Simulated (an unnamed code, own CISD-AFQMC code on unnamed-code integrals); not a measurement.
CH2O, SMILES `C=O` (charge 0, multiplicity 1).

Cartesian coordinates (Å):
SMILES: C=O
```xyz
4

C     -0.0048     0.0006     0.0007
O      1.1698    -0.1447    -0.1676
H     -0.6997    -0.8605     0.0708
H     -0.4653     1.0047     0.0961
```
Charge 0, multiplicity 1.

Frozen-core energies in cc-pVDZ from the unnamed code at a geometry from PBE0-D3(BJ)/def2-TZVP; the HF reference has <S^2> = 0.00 and the T1 diagnostic is 0.016.

```csv
level,energy (Ha),difference from CCSDTQ (mHa)
HF,-113.87681,342.70
MP2,-114.19242,27.08
CCSD,-114.20839,11.11
CCSD(T),-114.21815,1.35
CCSDT,-114.21862,0.88
CCSDT(Q),-114.21963,-0.13
"phaseless AFQMC, CISD trial (own CISD-AFQMC code on the unnamed code integrals; ±0.39 mHa)",-114.21927,0.23
CCSDTQ,-114.21950,0.00
```
